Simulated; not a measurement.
An input for the program (BaTiO3 (Pm-3m)):

```yaml
crystal:
  lattice:
    - [4.006, 0.0, 0.0]
    - [0.0, 4.006, 0.0]
    - [0.0, 0.0, 4.006]
  atoms:
    - { symbol: Ba, position: [0.5, 0.5, 0.5] }
    - { symbol: Ti, position: [0.0, 0.0, 0.0] }
    - { symbol: O, position: [0.5, 0.0, 0.0] }
    - { symbol: O, position: [0.0, 0.5, 0.0] }
    - { symbol: O, position: [0.0, 0.0, 0.5] }
kpoints:
  mp_grid: { grid: [6, 6, 6] }
hamiltonian:
  xc: lda
scf:
  occupations: { method: fixed }
gw:
  n_empty_bands: 104
  ecut_chi: 150
  qp_bands: [v1, c1]
  qp_kpoints: []
  bse:
    transition_bands: [v8, c5]
    qp_source: scissors
    spin: both
    broadening: 0.15
    e_max: 9
    de: 0.1
    n_excitons: 12
    scissors: 1.599
```

```sh
dft run input.yaml --threads 3 --pin off --max-ram 92160MiB --backend cuda --events-out ev --progress --plain --runs-dir out --devices 1 --max-vram 13GiB  # rebuilt from the run's record
```

**Question.** Estimate wall time and host memory on 1 × NVIDIA H100 80GB HBM3 (shared by 6 runs) with 3 threads of AMD EPYC 7R13 (Zen 3), shared host.

It took 26 s; on shared hardware allow 13 s to 52 s. Peak host memory was 1.8 GiB. The sizes that set the cost: 1237 plane waves a state, 20 irreducible k points, 124 bands summed, 257 plane waves in the screening, 8701 rows in the electron-hole matrix and 8 SCF cycles.

The kernel grows as the square of the matrix size, and full diagonalisation as its cube.

[Paths, hosts, dates, memory and timing lines, banners, echoed tables and standing remarks are left out of the program output.]

[Logs are printed without paths, hosts, clocks, repeated set-up lines and the standing remarks that a program may print on its own settings, such as how far it seeks lower states.]

[Runs of the session that timed out or met a known fault of the program may be left out.]

[Cells called generated may have been cut or substituted from an entry of the Crystallography Open Database or the Materials Project.]

[Hosts, paths, dates, database ids (printed as entryN), source tags and the programs' standing remarks are cut or masked in the printed files.]
